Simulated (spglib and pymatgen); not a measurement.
Ta$_{3}$AlB$_{8}$ in P6/mmm

```cif
data_AlB8Ta3
_chemical_formula_sum 'Ta3 Al1 B8'
_space_group_name_H-M_alt 'P6/mmm'
_space_group_IT_number 191
_space_group_name_Hall '-P 6 2'
_cell_length_a 3.04823
_cell_length_b 3.04823
_cell_length_c 13.45184
_cell_angle_alpha 90.000
_cell_angle_beta 90.000
_cell_angle_gamma 120.000
loop_
_atom_site_label
_atom_site_type_symbol
_atom_site_symmetry_multiplicity
_atom_site_Wyckoff_symbol
_atom_site_fract_x
_atom_site_fract_y
_atom_site_fract_z
_atom_site_occupancy
Ta1 Ta 2 e 0.00000 0.00000 0.25470 1
Ta2 Ta 1 b 0.00000 0.00000 0.50000 1
Al1 Al 1 a 0.00000 0.00000 0.00000 1
B1 B 4 h 0.33333 0.66667 0.12056 1
B2 B 4 h 0.33333 0.66667 0.37582 1
```

**Question.** Describe the stacking of atomic layers parallel to (001) and the surface mesh of an ideal cut.

**Answer.** Surface mesh 3.048 Å × 3.048 Å, angle 120.0°, area 8.05 Å². The stacking repeats (up to a lateral shift) every 13.452 Å. Layers (atoms within 0.1 Å grouped), per mesh:

| layer | height (Å) | atoms | gap to next (Å) |
|---|---|---|---|
| 1 | 0.00 | Ta | 1.63 |
| 2 | 1.63 | B2 | 1.67 |
| 3 | 3.30 | Ta | 1.67 |
| 4 | 4.97 | B2 | 1.63 |
| 5 | 6.60 | Ta | 1.80 |
| 6 | 8.40 | B2 | 1.62 |
| 7 | 10.03 | Al | 1.62 |
| 8 | 11.65 | B2 | 1.80 |

Structure: Materials Project mp-1217997, relaxed with DFT. By spglib and pymatgen, symprec 0.01 Å.
